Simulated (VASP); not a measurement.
# SnPHO3: formation energy of a vacancy on the Sn site, part 9 of 11

Aim: the formation energy and local structure of a vacancy on the Sn site in SnPHO3. The start is a cell from a database of measured crystal structures.

VASP 6.6.1, plane waves and PAW; the level of theory is named at each step.

So far. Step 6 (Reference Sn): The run ended after 10 ionic steps, 0.028 eV below its first step, once forces and stress met EDIFFG = -0.02. Step 6 (Reference Sn): Energy at zero smearing: -7.59319 eV.

### 10. Going on with the relaxation, charge 1

Level of this step: PBE, spin-polarised, with small moments to start from; plane waves and PAW (Sn, P, O, H) (VASP).

This cell carries charge +1, set by NELECT and balanced by a uniform background.

INCAR

```
SYSTEM = Sn3P4H4O12
PREC = Normal
ENCUT = 400
EDIFF = 1E-05
NELM = 120
ISMEAR = 0
SIGMA = 0.05
LREAL = Auto
ALGO = Fast
GGA = PE
NELECT = 107
NBANDS = 90
ISPIN = 2
MAGMOM = 0 0 0 0 0 0 0 0.6 0 0.6 0 0 0 0.6 0 0 0.6 0 0 0 0 0 0
LORBIT = 11
LWAVE = True
LCHARG = .FALSE.
NCORE = 4
IBRION = 2
NSW = 50
ISIF = 2
EDIFFG = -0.03
POTIM = 0.25
MAXMIX = 40
ISYM = 0
```

POSCAR

```
Sn3P4H4O12
1.0
    3.6147155195     -6.4159571026      0.0421523445
    3.6147155195      6.4159571026      0.0421523445
   -4.8189914708      0.0000000000      8.3093267874
Sn P O H
3 4 12 4
Direct
    0.9851081777      0.2774542113      0.8105139434
    0.3313868119      0.9868379218      0.0584692118
    0.3072963848      0.9114770628      0.5284178677
    0.3515562321      0.6574707442      0.2146115815
    0.3643398785      0.6087789943      0.7057899717
    0.6579359731      0.3984466304      0.4543803359
    0.5951379768      0.3213289803      0.8950557886
    0.2089847937      0.6887624295      0.3054327709
    0.2243723587      0.6133979682      0.8072220803
    0.5909795701      0.1961167488      0.0049171585
    0.6027626601      0.2035020510      0.5197975144
    0.4803402009      0.8629099724      0.1698643608
    0.4689143689      0.8359079733      0.6725143093
    0.9167122880      0.5781400471      0.4889025867
    0.8305713838      0.4455347684      0.8844883872
    0.1923684377      0.4168930675      0.0700841463
    0.2309558013      0.3767981845      0.5635843457
    0.4789696975      0.2722073494      0.2748866677
    0.3667969224      0.1507976629      0.7313797413
    0.5400118062      0.6828987912      0.3190753073
    0.5839132984      0.6861851169      0.8182169106
    0.5760628980      0.4992364307      0.9655300479
    0.5945810394      0.5231712931      0.5394316844
```

KPOINTS

```
Automatic mesh
0
Gamma
2 2 2
0 0 0
```

The projector-augmented-wave data sets are Sn, P, O and H (PBE family, release 64).

Launch:

```bash
> mpirun -np 4 vasp_std
```

The program printed:

```text
[... set-up lines as in an earlier step ...]
 entering main loop
       N       E                     dE             d eps       ncg     rms          rms(c)
DAV:   1     0.578773205862E+03    0.57877E+03   -0.42662E+04  2896   0.842E+02
DAV:   2    -0.102618217450E+03   -0.68139E+03   -0.65496E+03  3678   0.231E+02
DAV:   3    -0.157196658412E+03   -0.54578E+02   -0.53919E+02  3568   0.680E+01
DAV:   4    -0.157931972340E+03   -0.73531E+00   -0.73319E+00  3584   0.856E+00
DAV:   5    -0.157944068833E+03   -0.12096E-01   -0.12090E-01  3560   0.104E+00BRMIX: very serious problems
 the old and the new charge density differ
 old charge density:   108.00000 new  107.00000
    0.403E+01
RMM:   6    -0.139428818969E+03    0.18515E+02   -0.48453E+01  2880   0.185E+01    0.170E+01
RMM:   7    -0.139384820869E+03    0.43998E-01   -0.40525E+00  2880   0.538E+00    0.860E+00
RMM:   8    -0.139188257083E+03    0.19656E+00   -0.95371E-01  2880   0.295E+00    0.177E+00
RMM:   9    -0.139227657264E+03   -0.39400E-01   -0.16320E-01  2880   0.120E+00    0.645E-01
[...]
RMM:  14    -0.139237490685E+03   -0.62840E-04   -0.41225E-04  2880   0.583E-02    0.194E-02
RMM:  15    -0.139237497444E+03   -0.67593E-05   -0.12377E-04  2680   0.300E-02    0.117E-02
RMM:  16    -0.139237500265E+03   -0.28206E-05   -0.43609E-05  2418   0.183E-02
   1 F= -.13923750E+03 E0= -.13923746E+03  d E =-.139238E+03  mag=     0.9993
[... from here on, the cycles between the ionic steps are left out ...]
   2 F= -.13925900E+03 E0= -.13925894E+03  d E =-.214947E-01  mag=     0.9991
   5 F= -.13928209E+03 E0= -.13928205E+03  d E =-.230824E-01  mag=     0.9994
   9 F= -.13932805E+03 E0= -.13932804E+03  d E =-.240506E-01  mag=     0.9999
  13 F= -.13936060E+03 E0= -.13936060E+03  d E =-.325541E-01  mag=     1.0000
  17 F= -.13941806E+03 E0= -.13941806E+03  d E =-.574605E-01  mag=     1.0000
  21 F= -.13951546E+03 E0= -.13951546E+03  d E =-.479476E-01  mag=     1.0000
  25 F= -.13958143E+03 E0= -.13958143E+03  d E =-.222482E-01  mag=     1.0000
  29 F= -.13963311E+03 E0= -.13963311E+03  d E =-.166280E-01  mag=     1.0000
  33 F= -.13966217E+03 E0= -.13966217E+03  d E =-.134324E-01  mag=     1.0000
  37 F= -.13967837E+03 E0= -.13967837E+03  d E =-.788038E-02  mag=     1.0000
  41 F= -.13969106E+03 E0= -.13969106E+03  d E =-.986019E-02  mag=     1.0000
  45 F= -.13970219E+03 E0= -.13970219E+03  d E =-.513591E-02  mag=     1.0000
  49 F= -.13970957E+03 E0= -.13970957E+03  d E =-.322366E-02  mag=     1.0000
  50 F= -.13970990E+03 E0= -.13970990E+03  d E =-.355227E-02  mag=     1.0000
[...]
writing wavefunctions
```

Run time: 9.7 min. Hardware: 4 MPI ranks of Intel Xeon 6975P-C (Granite Rapids), shared host; peak memory 0.84 GiB.

OUTCAR, selected parts (step 10):

```text
 ion  position               nearest neighbor table
   1  0.985  0.277  0.811-  15 2.18   9 2.18  16 2.21   5 3.20   7 3.31
   2  0.331  0.987  0.058-  10 2.02  12 2.03  18 2.09   9 2.76   4 3.19   7 3.27
   3  0.307  0.911  0.528-  13 1.98   8 2.03  19 2.06  11 2.17  14 2.48   5 3.24   7 3.26   4 3.33

 spin component 1
 k-point     1 :       0.0000    0.0000    0.0000
  band No.  band energies     occupation
    ...
     50      -1.1729      1.00000
     51      -1.0595      1.00000
     52      -0.9439      1.00000
     53      -0.4236      1.00000
     54      -0.0487      1.00000
     55       1.2301      0.00000
     56       4.3306      0.00000
     57       4.8688      0.00000
     58       5.2112      0.00000
     59       5.3556      0.00000
    ...

 k-point     2 :       0.5000   -0.0000   -0.0000
  band No.  band energies     occupation
    ...
     50      -1.2244      1.00000
     51      -1.0421      1.00000
     52      -0.9266      1.00000
     53      -0.3097      1.00000
     54      -0.0032      1.00000
     55       1.6648      0.00000
     56       4.5303      0.00000
     57       4.6285      0.00000
     58       4.8731      0.00000
     59       5.1321      0.00000
    ...

  Total      -22.3370463    -10.6892903    -15.7548896      1.0365695     -1.3985595     -0.4969207
  in kB      -92.2311621    -44.1367963    -65.0529958      4.2800648     -5.7747460     -2.0518189
  external PRESSURE =     -67.1403180 kB  Pullay stress =       0.0000000 kB

 POSITION                                       TOTAL-FORCE (eV/Angst)
 -----------------------------------------------------------------------------------
      0.78542     -4.43329      6.61721         0.034378      0.004435     -0.006845
      4.64971      3.94963      0.58437        -0.078830     -0.042493     -0.027604
      1.54287      3.86295      4.36430        -0.043212     -0.002611     -0.000082
      2.49898      2.04174      1.84708         0.049918      0.159553      0.031653
      0.16842      1.59152      6.13673         0.086018      0.053549     -0.051743
      1.69315     -1.76774      3.80981        -0.029745     -0.080773      0.078713
     -1.01033     -1.74104      7.29982        -0.006781      0.042887     -0.072466
      1.74624      3.33331      2.44448        -0.029631     -0.040422      0.080743
     -0.61261      2.55579      7.13091         0.074162      0.060238     -0.050431
     -1.84475     -2.67000      8.21928         0.001167     -0.003258     -0.022000
      0.48377     -2.59791      4.29192        -0.011940      0.014114      0.013201
      4.01900      2.33883      1.70654         0.028520      0.029173     -0.039157
      1.47874      2.22325      5.50727        -0.069530     -0.117925      0.011425
      3.09426     -2.27819      4.33777         0.039816      0.036568     -0.055271
[...]
-----------------------------------------------------------------------------------
    total drift:                               -0.017386     -0.011325     -0.003812

  FREE ENERGIE OF THE ION-ELECTRON SYSTEM (eV)
  ---------------------------------------------------
  free  energy   TOTEN  =      -139.7099026484 eV

  energy  without entropy=     -139.7099026484  energy(sigma->0) =     -139.70990265

 magnetization (x)
# of ion       s       p       d       tot
------------------------------------------
    1        0.002  -0.002   0.000  -0.000
    2        0.247   0.179   0.009   0.435
    3        0.000  -0.000   0.000  -0.000
    4       -0.000  -0.001   0.000  -0.002
    5        0.000   0.002   0.000   0.003
    6        0.001   0.004   0.000   0.004
    7       -0.000  -0.000   0.000  -0.001
    8        0.000   0.004   0.000   0.004
    9        0.008   0.059   0.000   0.066
   10        0.002   0.073   0.000   0.075
   11        0.000   0.003   0.000   0.003
   12        0.002   0.072   0.000   0.074
   13       -0.000  -0.000   0.000  -0.000
[...]
--------------------------------------------------
tot          0.280   0.527   0.010   0.817

[... 5 parts as in an earlier step ...]

[... 15 further parts left out ...]
[key lines of the parts left out:]
E-fermi :   0.3342
```

CONTCAR:

```
Sn3P4H4O12
   1.00000000000000
     3.6147155194999998   -6.4159571026000002    0.0421523445000000
     3.6147155194999998    6.4159571026000002    0.0421523445000000
    -4.8189914708000003    0.0000000000000000    8.3093267873999999
  Sn              P               O               H
     3     4    12     4
Direct
     0.9806723598748934    0.2896942763056647    0.7899148092379217
     0.3776101085455326    0.9932042730161560    0.0633731372305514
     0.2586946677670188    0.8607798441429619    0.5195499881507936
     0.3314109413462168    0.6496391455042230    0.2173136546025842
     0.3880975117501640    0.6361540220454350    0.7333389100686785
     0.6739623466720536    0.3984400698391525    0.4530575359304206
     0.5785293411884721    0.3071684654989507    0.8740166372392389
     0.1749375374240783    0.6944719255256253    0.2897752144789267
     0.2848602734109407    0.6832086095516485    0.8532703534205058
     0.6095434415939537    0.1933941274612153    0.9850898862648595
     0.6109123242646922    0.2059989069302457    0.5123745992562758
     0.5059009530542725    0.8704337990459146    0.1983945013463485
     0.4687395964094345    0.8152588938722720    0.6562687361280209
     0.9483155416103576    0.5932339217043645    0.5142159694000596
     0.8025674879201782    0.4460297464469030    0.8538284177418906
     0.1692959450296002    0.4222643825442754    0.0646243500552318
     0.2097013396441168    0.3794636226324197    0.6170685397234624
     0.5434663939131232    0.3028436728614156    0.2693268942280107
     0.3393488526450197    0.1189594938021962    0.7141345005209964
     0.4777701152553054    0.6412347161483352    0.3352092935466073
     0.6120145684834655    0.7046019681273328    0.8270991666047178
     0.5328628437027185    0.4605742527227962    0.9439616072827088
     0.6008444684943849    0.5272022642704998    0.5173600174411821
```

Step by step (22 of 50):

```tsv
step	energy less that of the first step (eV)	largest force (eV/Å)
1	0.0000	0.5460
3	-0.0215	0.5579
6	-0.0584	0.2769
8	-0.0789	0.2364
10	-0.0986	0.3334
13	-0.1231	0.6442
15	-0.1688	0.4446
17	-0.1806	0.6180
20	-0.2554	0.4959
22	-0.3052	0.5114
24	-0.3217	0.6767
27	-0.3710	0.3069
29	-0.3956	0.2306
31	-0.4086	0.3413
34	-0.4249	0.2450
36	-0.4330	0.2694
38	-0.4437	0.2982
41	-0.4536	0.2800
43	-0.4595	0.2044
45	-0.4647	0.3147
48	-0.4688	0.1758
50	-0.4724	0.1701
```

The atoms that moved most (Å):

```tsv
atom	dx	dy	dz	length
O17	-0.325	0.153	0.444	0.571
H20	-0.453	0.132	0.130	0.490
O9	0.249	0.060	0.388	0.465
O18	0.371	-0.217	-0.042	0.432
Sn3	-0.316	-0.013	-0.078	0.326
O15	0.048	0.183	-0.256	0.318
Sn2	0.166	-0.256	0.043	0.308
O8	-0.027	0.255	-0.131	0.288
```

Final coordinates:

```xyz
23
Lattice="3.6147 -6.4160 0.0422 3.6147 6.4160 0.0422 -4.8190 0.0000 8.3093" Properties=species:S:1:pos:R:3 pbc="T T T"
Sn    0.7854   -4.4333    6.6172
Sn    4.6497    3.9496    0.5844
Sn    1.5429    3.8630    4.3643
P     2.4990    2.0417    1.8471
P     0.1684    1.5915    6.1367
P     1.6931   -1.7677    3.8098
P    -1.0103   -1.7410    7.2998
O     1.7462    3.3333    2.4445
O    -0.6126    2.5558    7.1309
O     2.9742   -2.6700   -0.0900
O     0.4838   -2.5979    4.2919
O     4.0190    2.3388    1.7065
O     1.4787    2.2233    5.5073
O     3.0943   -2.2782    4.3378
O     0.3987   -2.2875    7.1474
O     1.8269    1.6230    0.5619
O    -0.8440    1.0892    5.1523
O     1.7613   -1.5438    2.2736
O    -1.7848   -1.4140    5.9533
H     2.4295    1.0488    2.8325
H     0.7734    0.5940    6.9281
H    -0.9580   -0.4638    7.8856
H     1.5844   -0.4725    4.3465
```

The run used up its steps with a largest force of 0.17 eV/Å at its last finished step, short of the threshold, and no energy is taken from it.

[end of part 9 of 11]

[Lines on the potential files, build, host, timing and source positions are cut from VASP's logs without a mark.]

[Logs are printed without paths, hosts, clocks, repeated set-up lines and the standing remarks that a program may print on its own settings, such as how far it seeks lower states.]

[Hosts, paths, dates, database ids (printed as entryN), source tags and the programs' standing remarks are cut or masked in the printed files.]

[In band tables of VASP the shares of atoms and orbitals are scaled to a sum of 1 inside the atoms' spheres.]

[Runs that stopped without an error message from VASP are left out.]
